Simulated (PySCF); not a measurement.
PySCF input file for C2H5S, SMILES C([CH2])S, multiplicity 2, PBE0/pcH-1. The structure is a stationary point at ωB97X-D3(BJ)/def2-TZVP. The isomer is the one that the SMILES or the coordinates give; other isomers of the formula were not compared. The values are those of a single conformer.

```python
import numpy as np
from pyscf import gto, scf, dft
from pyscf.prop.hfc import uks as hfc
from pyscf.prop.gtensor import uks as gtensor

mol = gto.M(
    atom='''
    C    -1.53783327    0.62455665    0.28840457
    C    -0.52399378   -0.40897907    0.56571613
    S     0.99149147   -0.16467572   -0.45382478
    H    -1.57878989    1.52588059    0.88796137
    H    -2.09525547    0.59953573   -0.63956933
    H    -0.86479551   -1.40518723    0.27410581
    H    -0.23304505   -0.44079060    1.61527016
    H     1.27898474    1.06190764   -0.00129559
    ''',
    basis='pcH-1',
    charge=0,
    spin=1,
    max_memory=1600,
    verbose=3,
)
mf = dft.UKS(mol, xc='pbe0').density_fit(auxbasis='def2-universal-jkfit')
mf.grids.level = 3
mf.conv_tol = 1e-10
mf.max_cycle = 100
mf.kernel()
fine, coarse = mf.grids, dft.Grids(mol).set(level=1).build(with_non0tab=True)
for _ in range(3):  # follow internal instabilities
    mf.grids = coarse
    mo, _, stable, _ = mf.stability(return_status=True, nroots=4)
    mf.grids = fine
    if stable:
        break
    mf.kernel(mf.make_rdm1(mo, mf.mo_occ))
A = hfc.HFC(mf).make_fcdip(mf.make_rdm1())  # Fermi contact and dipolar terms, MHz
print('atom   A(iso)/MHz   principal dipolar parts/MHz')
for i, a in enumerate(A):
    w = np.linalg.eigvalsh((a + a.T) / 2)
    print(f'{mol.atom_symbol(i):2s}{i + 1:3d} {w.mean():12.2f}', (w - w.mean()).round(2))
gt = gtensor.GTensor(mf)
gt.dia_soc2e, gt.para_soc2e, gt.so_eff_charge = None, None, True
gt.max_cycle_cphf = 60
g = gt.kernel()
```

Log of the run:

```

WARN: HOMO -0.191096460537352 >= LUMO -0.191096460537352

converged SCF energy = -477.099878203026  <S^2> = 0.75571942  2S+1 = 2.0057113
<class 'pyscf.df.df_jk.DFUKS'> wavefunction is stable in the internal stability analysis
atom   A(iso)/MHz   principal dipolar parts/MHz
C   1        96.40 [-78.08 -77.27 155.35]
C   2       -32.26 [-4.02  0.25  3.77]
S   3        19.85 [-16.06 -14.46  30.52]
H   4       -66.94 [-37.47  -0.55  38.02]
H   5       -65.61 [-37.02  -1.07  38.09]
H   6        44.58 [-5.32 -3.65  8.97]
H   7        10.92 [-5.37 -3.65  9.02]
H   8        -4.64 [-6.21 -0.85  7.07]
SOC(1e)/OZ [ 0.00030208 -0.00020093 -0.00220284]
free electron g 2.00231930436182
g-tensor total [2.00173533 2.00307184 1.99978063]
g-shift (ppt) [-0.58397789  0.75253812 -2.53867585]
```

The run converged.
